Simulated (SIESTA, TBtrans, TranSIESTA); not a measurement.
# SZP against a PBE, DZP reference: molecules between atomic chains

How far does the conductance move between the reference level (PBE, DZP, open boundaries) and SZP, and what does the change save or cost?

Set-up. SIESTA 5.4.2 with TranSIESTA and TBtrans: numerical atomic orbitals, PseudoDojo norm-conserving files converted to PSML, energy shift 0.01 Ry unless named, half-infinite leads by self-energies, 300 K. The conductance is the thermal mean of T(E) in units of G0 = 2e²/h for one cell. Reference: PBE, DZP, open boundaries. Compared level: one orbital a valence shell with polarisation. Both levels of a row ran on one geometry, relaxed or as built as listed.

The runs side by side:

```
row                                                    junction  relaxed  channels of the lead, reference  G (G0), reference  G (G0), SZP  ratio  r.m.s. difference of T(E), ±0.6 eV  core-min, reference  core-min, SZP
  1               methylbenzenedithiolate between two Pd chains       no                             4.00              0.843        0.792  0.939                                0.13                  3.2            2.5
  2                              phenylene between two C chains       no                             2.00              0.506        0.485  0.960                               0.021                 0.90           0.57
  3                      ethenedithiolate between two Al chains      yes                             2.00              0.188        0.221   1.18                               0.086                  1.9            1.6
  4                      azulenedithiolate between two C chains      yes                             2.00              0.167        0.211   1.26                               0.063                  3.5            1.7
  5                     1,2-ethanediamine between two Au chains      yes                             1.00             0.0402       0.0369  0.917                              0.0057                  1.7            1.4
  6                     stilbenedithiolate between two C chains       no                             2.00            0.00987       0.0106   1.07                              0.0088                  2.4            1.5
  7                  1,3-benzenedithiolate between two C chains       no                             2.00            0.00690       0.0117   1.70                              0.0099                  2.2            1.9
  8  1,8-octanediamine (with gauche bonds) between two C chains       no                             2.00            2.43e−6      1.26e−6  0.516                              1.1e−6                  3.3            2.6
```

What this shows: 4 of the 8 junctions come within 10 % of PBE with DZP, and 8 within a factor of 2. The geometric mean of the ratios, exp of the mean of their logarithms, is exp(0.018) = 1.02; ratios over 1.02: 4, under 0.98: 4; without the row that departs most the mean is 1.12. The largest departure in the logarithm is row 8 (1,8-octanediamine (with gauche bonds) between two C chains), a ratio of 0.516. The cost is 0.48 to 0.84 times that of the reference, 0.79 at the median.

What the numbers leave out: DZP is a reference here, not the truth: the basis is incomplete, most of all across vacuum, semilocal functionals misplace levels, and spin-orbit coupling is left out. No row is spin-polarised, though low-coordinated Pd can carry moments. Times come from shared hosts. Of the 296 sessions of this class, the number left out whole is 172, for an early edition of the runs, faulty files, no convergence, a gapped lead or one at a band edge, G over 15 % from T(E_F), a Fermi level near vacuum, forces over 9 eV/Å or a relaxation far from its end, over 0.1 electron out of balance, couplings past the next layer or a poor join to the electrodes, a rerun that disagreed, or no guest. 89 sessions, partly the same, have records that are kept apart from joined tables.

Measured cost of this study's runs, whether or not they are used above (PBE), on shared hosts:

| program | run | formula | atoms | k-mesh | basis | transverse mesh | hardware | runs | wall time |
| --- | --- | --- | --- | --- | --- | --- | --- | --- | --- |
| SIESTA | SCF | Pd; Al | 3 to 4 | 1×1×2 | DZP; SZP | 1×1 | 4 MPI ranks of Arm Neoverse V2 | 4 | 2.9 to 4.7 s each |
| TranSIESTA | SCF | H6Pd10C7S2; Al6HCS | 18 to 25 | 1×1×2 | DZP; SZP | 1×1 | 4 MPI ranks of Arm Neoverse V2 | 4 | 20 to 41 s each |
| TBtrans | transmission | H6Pd10C7S2; Al6HCS | 18 to 25 | 1×1×2 | DZP; SZP | 1×1 | 4 MPI ranks of Arm Neoverse V2 | 4 | 0.86 to 1.9 s each |
| SIESTA | SCF | C | 6 | 1×1×2 | DZP; SZP | 1×1 | 1 thread of Intel Xeon 6975P-C (Granite Rapids) | 2 | 3.7 to 4.9 s each |
| TranSIESTA | SCF | H2C11 | 26 | 1×1×2 | DZP; SZP | 1×1 | 1 thread of Intel Xeon 6975P-C (Granite Rapids) | 2 | 28 to 43 s each |
| TBtrans | transmission | H2C11 | 26 | 1×1×2 | DZP; SZP | 1×1 | 1 thread of Intel Xeon 6975P-C (Granite Rapids) | 2 | 2.6 to 6.1 s each |
| SIESTA | relaxation | Al6HCS | 18 | 1×1×3 | DZP | – | 4 MPI ranks of Arm Neoverse V2 | 1 | 3.3 min |
| SIESTA | relaxation | H3C13S | 34 | 1×1×3 | DZP | – | 2 MPI ranks of Intel Xeon 6975P-C (Granite Rapids) | 1 | 9.1 min |
| SIESTA | SCF | C | 6 | 1×1×2 | DZP; SZP | 1×1 | 2 MPI ranks of Intel Xeon 6975P-C (Granite Rapids) | 2 | 3.3 to 6.3 s each |
| TranSIESTA | SCF | H3C13S | 34 | 1×1×2 | DZP; SZP | 1×1 | 2 MPI ranks of Intel Xeon 6975P-C (Granite Rapids) | 2 | 45 to 94 s each |
| TBtrans | transmission | H3C13S | 34 | 1×1×2 | DZP; SZP | 1×1 | 2 MPI ranks of Intel Xeon 6975P-C (Granite Rapids) | 2 | 3 to 6.5 s each |
| SIESTA | relaxation | H4Au5CN | 22 | 1×1×3 | DZP | – | 4 MPI ranks of Intel Xeon 6975P-C (Granite Rapids) | 1 | 2.1 min |
| SIESTA | SCF | Au | 3 | 1×1×2 | DZP; SZP | 1×1 | 4 MPI ranks of Intel Xeon 6975P-C (Granite Rapids) | 2 | 2.9 to 4.8 s each |
| TranSIESTA | SCF | H4Au5CN | 22 | 1×1×2 | DZP; SZP | 1×1 | 4 MPI ranks of Intel Xeon 6975P-C (Granite Rapids) | 2 | 17 to 19 s each |
| TBtrans | transmission | H4Au5CN | 22 | 1×1×2 | DZP; SZP | 1×1 | 4 MPI ranks of Intel Xeon 6975P-C (Granite Rapids) | 2 | 0.98 to 1.7 s each |
| SIESTA | SCF | C | 6 | 1×1×2 | DZP; SZP | 1×1 | 2 MPI ranks of Arm Neoverse V1 | 2 | 3.5 to 4.8 s each |
| TranSIESTA | SCF | H5C15S | 42 | 1×1×2 | DZP; SZP | 1×1 | 2 MPI ranks of Arm Neoverse V1 | 2 | 38 to 61 s each |
| TBtrans | transmission | H5C15S | 42 | 1×1×2 | DZP; SZP | 1×1 | 2 MPI ranks of Arm Neoverse V1 | 2 | 2.9 to 6.7 s each |
| SIESTA | SCF | C | 6 | 1×1×2 | DZP; SZP | 1×1 | 1 thread of Intel Xeon Platinum 8488C (Sapphire Rapids) | 2 | 11 to 15 s each |
| TranSIESTA | SCF | H2C11S | 28 | 1×1×2 | DZP; SZP | 1×1 | 1 thread of Intel Xeon Platinum 8488C (Sapphire Rapids) | 2 | 99 s to 1.8 min each |
| TBtrans | transmission | H2C11S | 28 | 1×1×2 | DZP; SZP | 1×1 | 1 thread of Intel Xeon Platinum 8488C (Sapphire Rapids) | 2 | 3.4 to 15 s each |
| SIESTA | SCF | C | 6 | 1×1×2 | DZP; SZP | 1×1 | 1 thread of Intel Xeon Platinum 8559C (Emerald Rapids) | 2 | 9.7 to 12 s each |
| TranSIESTA | SCF | H10C12N | 46 | 1×1×2 | DZP; SZP | 1×1 | 1 thread of Intel Xeon Platinum 8559C (Emerald Rapids) | 2 | 2.3 to 2.9 min each |
| TBtrans | transmission | H10C12N | 46 | 1×1×2 | DZP; SZP | 1×1 | 1 thread of Intel Xeon Platinum 8559C (Emerald Rapids) | 2 | 5.2 to 11 s each |

Each time is that of one step. Some steps read the files of earlier runs, which need not all be listed here.

[Logs are printed without paths, hosts, clocks, repeated set-up lines and the standing remarks that a program may print on its own settings, such as how far it seeks lower states.]
